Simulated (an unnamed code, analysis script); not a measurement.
# BaCo2As2: E(M) from dE/dM

For BaCo2As2, rebuild E(M) from the holding fields alone, and find where a free run should settle.

Method: PBE, PAW set soft_2, in the unnamed code.

### Step 1. The structure

The structure is tetragonal, space group I4/mmm (No. 139). Conventional cell: a = 4.002 Å, b = 4.002 Å, c = 12.391 Å, α = 90.00°, β = 90.00°, γ = 90.00°. Nearest to Ba lie 8 As at 3.43 Å and 8 Co at 3.69 Å. Nearest to Co lie 4 As at 2.31 Å and 4 Co at 2.83 Å and 4 Ba at 3.69 Å. Nearest to As lie 4 Co at 2.31 Å and 4 Ba at 3.43 Å. Farther neighbours are not listed.

The cell comes from the Materials Project, a database of computed structures, and the real compound, where it exists, may take another one.

The cell of this run holds 5 atoms, 2 of them with a starting moment; values «a cell» refer to the cell of the run in question.

### Step 2. One of the runs

input.yaml

```yaml
crystal:
  lattice:
    - [-2.0009678431, 2.0009678431, 6.1956056272]
    - [2.0009678431, -2.0009678431, 6.1956056272]
    - [2.0009678431, 2.0009678431, -6.1956056272]
  atoms:
    - { symbol: Ba, position: [0.0, 0.0, 0.0] }
    - { symbol: Co, position: [0.75, 0.25, 0.5], spin: 0.1665 }
    - { symbol: Co, position: [0.25, 0.75, 0.5], spin: 0.1665 }
    - { symbol: As, position: [0.65708188, 0.65708188, 0.0] }
    - { symbol: As, position: [0.34291812, 0.34291812, 0.0] }
magnetization:
  spin_polarized: true
  initial_magnetization: 0.333
  spin_locking: { lock_magnetization: hard }
kpoints:
  mp_grid: { grid: [13, 13, 13] }
hamiltonian:
  xc: pbe
scf:
  occupations: { method: fermi_dirac, width: 0.05 }
  max_iter: 120
  convergence: { dr2_threshold: 1.0e-08 }
basis:
  ecutwfc: 420.0
```

Run with:

```bash
dft run input.yaml --threads 1 --pin off --max-ram 2560MiB --backend cpu --events-out ev --progress --plain --runs-dir out
```

Numbers of over 12 decimals in the logs are rounded to 6 here.

Log:

```text
[...]
E_nonlocal   = -364.673135
  E_hartree    = 6582.771765
  E_xc         = -646.263056
  E_vxc        = -707.122898  (∫ρ·V_xc dr)
  E_paw        = -11935.196683  (= ΣΔE_a)
  E_vpaw       = -564.347666  (= ΣTr[D̂ρ^β])
  E_aug_tail   = 0.000217  (compensation charges beyond the density's cutoff)
  E_ewald      = -6934.794207
  E_smearing   = -0.045008  (= −TS)
  E_closure    = 0.000000  (closes the sum)
  Σ components = -25917.166502   (vs F -25917.166502, Δ=0.00e0)
[key lines of the parts left out:]
SCF converged after 16 iterations
Magnetization: 0.3330 μB (37.1665 up, 36.8335 down)
Free energy (F): -25917.166502 eV
Fermi energy:    12.810495 (↑ 12.733193, ↓ 12.887797) eV
```

Wall time 3.5 min (1 thread of Arm Neoverse V1, shared host); peak memory 1.2 GiB.

### Step 3. The table

The runs differ in the fixed total moment M alone. Energies count from a run without spin. The field is B = (E_F↑ − E_F↓)/2μB.

| M (μB a cell) | E (meV a cell) | B (T) |
| --- | --- | --- |
| 0.333 | -15.52 | -1335 |
| 0.667 | -42.35 | -1264 |
| 1 | -59.22 | -378 |
| 1.333 | -53.33 | 1036 |
| 1.667 | ? | 2565 |
| 2 | 43.99 | 3867 |
| 2.333 | 128.73 | 4891 |
| 2.667 | 232.27 | 5817 |
| 3 | 353.01 | 6699 |

Wanted: E at M = 1.667 μB.

### Step 4. The relation

Moving δN electrons from the down to the up channel costs (E_F↑ − E_F↓) δN and raises M by 2 μB δN, so dE/dM = (E_F↑ − E_F↓)/2μB = B, and one tesla is 0.05788 meV per μB. Between neighbours the trapezoid rule gives ΔE ≈ ½ (B₁ + B₂) ΔM × 0.05788:

| from M | to M | ΔE by the rule (meV) | ΔE of the runs (meV) |
| --- | --- | --- | --- |
| 0.333 | 0.667 | -25.13 | -26.83 |
| 0.667 | 1 | -15.82 | -16.87 |
| 1 | 1.333 | 6.34 | 5.89 |
| 1.333 | 1.667 | 34.80 | ? |
| 1.667 | 2 | 61.98 | ? |
| 2 | 2.333 | 84.41 | 84.74 |
| 2.333 | 2.667 | 103.51 | 103.54 |
| 2.667 | 3 | 120.62 | 120.74 |

So E(1.667) ≈ -53.33 + ½ × (1036 + 2565) × 0.334 × 0.05788 = -18.53 meV.

### Step 5. Where the field vanishes

B changes sign from negative to positive between 1 and 1.333 μB, a minimum of E. Linear interpolation puts B = 0 at M = 1 + 378 × 0.333 / 1413 = 1.09 μB.

### Step 6. Results

```yaml
predicted_energy: -18.5 meV
computed_energy: -18.6 meV
moment_at_b_0_by_hand_and_by_a_free_run: 1.09 and 1.10 μB
```

In words: The rule predicts -18.53 meV, and the run gave -18.59 meV; the trapezoid rule takes B as linear between the points. A free run settled at 1.10 μB, against 1.09 μB by hand. Only parallel starts were used; spin–orbit coupling and spin fluctuations are left out. Energies are free energies at a smearing of 0.05 eV, and with partly filled levels differences shift, at times strongly, as the smearing goes to zero.

[Logs and program files are shortened in this print: banners, set-up blocks, solver, clock and traceback lines can be left out without a mark of their own.]

[Logs are printed without paths, hosts, clocks, repeated set-up lines and the standing remarks that a program may print on its own settings, such as how far it seeks lower states.]

[Hosts, paths, dates, database ids (printed as entryN), source tags and the programs' standing remarks are cut or masked in the printed files.]
